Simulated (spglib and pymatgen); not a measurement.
PrAlZn in C2/m

```cif
data_Al4Pr4Zn4
_chemical_formula_sum 'Pr4 Al4 Zn4'
_space_group_name_H-M_alt 'C2/m'
_space_group_IT_number 12
_space_group_name_Hall '-C 2y'
_cell_length_a 10.64786
_cell_length_b 4.59304
_cell_length_c 7.57526
_cell_angle_alpha 90.000
_cell_angle_beta 133.656
_cell_angle_gamma 90.000
loop_
_atom_site_label
_atom_site_type_symbol
_atom_site_symmetry_multiplicity
_atom_site_Wyckoff_symbol
_atom_site_fract_x
_atom_site_fract_y
_atom_site_fract_z
_atom_site_occupancy
Pr1 Pr 4 i 0.46227 0.00000 0.20855 1
Al1 Al 4 i 0.16273 0.00000 0.60762 1
Zn1 Zn 4 i 0.16462 0.00000 0.22116 1
```

**Question.** How many optical modes are there at Γ, of which symmetry, and which show in IR and Raman spectra?

**Answer.** Point group 2/m, 6 atoms in the primitive cell, 18 modes. Γ = 6Ag + 3Bg + 3Au + 6Bu. Acoustic: Au + 2Bu. IR active: 2Au + 4Bu. Raman active: 6Ag + 3Bg. Silent: none. (Labels as in phonopy's character tables, standard setting.)

Structure: Materials Project mp-1219678, relaxed with DFT. Worked out with spglib and pymatgen to 0.01 Å.
